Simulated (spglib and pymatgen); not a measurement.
Simulated powder pattern, Cu Kα, λ = 1.54184 Å (kinematic, ideal powder, no thermal factors, no anomalous dispersion; the 14 strongest lines at most, above 1 %, up to 2θ = 90°):

```json
[
 {"2θ (°)": "8.56", "I/Imax (%)": "56"},
 {"2θ (°)": "9.89", "I/Imax (%)": "45"},
 {"2θ (°)": "17.18", "I/Imax (%)": "27"},
 {"2θ (°)": "24.38", "I/Imax (%)": "24"},
 {"2θ (°)": "25.89", "I/Imax (%)": "100"},
 {"2θ (°)": "28.23", "I/Imax (%)": "81"},
 {"2θ (°)": "36.22", "I/Imax (%)": "32"},
 {"2θ (°)": "38.67", "I/Imax (%)": "26"},
 {"2θ (°)": "42.91", "I/Imax (%)": "18"},
 {"2θ (°)": "43.84", "I/Imax (%)": "24"},
 {"2θ (°)": "52.96", "I/Imax (%)": "42"},
 {"2θ (°)": "59.37", "I/Imax (%)": "12"},
 {"2θ (°)": "64.20", "I/Imax (%)": "14"},
 {"2θ (°)": "72.24", "I/Imax (%)": "13"}
]
```

To which candidate does the pattern belong?
(A) Ba14Na17CaN6, P-1 (No. 2), a = 11.1738 Å, b = 12.0440 Å, c = 13.7269 Å, α = 66.69°, β = 67.61°, γ = 78.80°
(B) Ba7Na5Li3N3, F-43m (No. 216), a = b = c = 17.6541 Å, α = β = γ = 90.00°
(C) Ba14Na14LiN6, Fm-3m (No. 225), a = b = c = 17.8848 Å, α = β = γ = 90.00°

C, Ba14Na14LiN6, Fm-3m (No. 225), a = b = c = 17.8848 Å, α = β = γ = 90.00°

Other candidates: Ba7Na5Li3N3, DFT-relaxed, Materials Project mp-567157; Ba14Na17CaN6, DFT-relaxed, Materials Project mp-542834.

Structure: Materials Project mp-645662, relaxed with DFT. Worked out with spglib and pymatgen to 0.01 Å.
